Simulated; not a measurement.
C3H4O, SMILES `C=CC=O` (C–C–C–O torsion 180°) (charge 0, multiplicity 1).

The numbers are results of frozen-core CCSD(T)/cc-pVDZ // B3LYP-D3(BJ)/def2-TZVP, not measurements.

Input for the program:
```yaml
crystal:
  periodic: [false, false, false]
  atoms:
    - { symbol: C, position_ang: [-1.206048, 0.166401, -0.067769] }
    - { symbol: C, position_ang: [-0.060474, -0.27908, 0.443362] }
    - { symbol: C, position_ang: [1.224501, 0.010417, -0.209639] }
    - { symbol: O, position_ang: [2.296809, -0.363627, 0.201743] }
    - { symbol: H, position_ang: [-1.218676, 0.754238, -0.979397] }
    - { symbol: H, position_ang: [-2.161925, -0.03554, 0.397181] }
    - { symbol: H, position_ang: [-0.021354, -0.868144, 1.352572] }
    - { symbol: H, position_ang: [1.147167, 0.615334, -1.138049] }
basis:
  gaussian: { orbitals: cc-pVDZ }
correlation:
  method: ccsd_t
```

Output:

```
Functional definition: HF
694 factors; integrals over basis functions are off by at most 1.1e-3 eV
mean field evaluation 1: about -5188.4179 eV, gradient 3.5e1 eV
mean field evaluation 2: about -5188.4211 eV, gradient 3.5e1 eV
mean field evaluation 4: about -5191.2846 eV, gradient 4.1e0 eV
mean field evaluation 8: about -5191.3513 eV, gradient 2.0e-1 eV
mean field evaluation 16: about -5191.3407 eV, gradient 1.2e0 eV
mean field -5191.35160166 eV, -190.7786525365 hartree, gradient 2.8e-6 eV, S^2 0.000000; 0 other end points of the search recorded, 0 dependent functions left out; unrestricted orbitals would lower it
4 core orbitals not correlated
reference -5191.35160166 eV, -190.7786525365 hartree; 11, 11 occupied and 61, 61 virtual orbitals, 694 factors
second order -15.58964281 eV of doubles, -0.00000000 eV of singles
cycle   1  -15.87037635 eV  change   -2.8e-1 eV  update   1.0e-1
cycle   2  -16.33345496 eV  change   -4.6e-1 eV  update   3.5e-2
cycle   3  -16.47956105 eV  change   -1.5e-1 eV  update   2.0e-2
cycle   4  -16.47565276 eV  change    3.9e-3 eV  update   5.1e-3
cycle   5  -16.47561086 eV  change    4.2e-5 eV  update   2.4e-3
cycle   6  -16.47660884 eV  change   -1.0e-3 eV  update   7.2e-4
cycle   7  -16.47633103 eV  change    2.8e-4 eV  update   3.1e-4
cycle   8  -16.47629284 eV  change    3.8e-5 eV  update   9.8e-5
cycle   9  -16.47630720 eV  change   -1.4e-5 eV  update   3.8e-5
cycle  10  -16.47630251 eV  change    4.7e-6 eV  update   1.1e-5
perturbative correction -0.58905672 eV, -0.0216474352 hartree
Total energy: -5208.41696089 eV, -191.4057929210 hartree
```
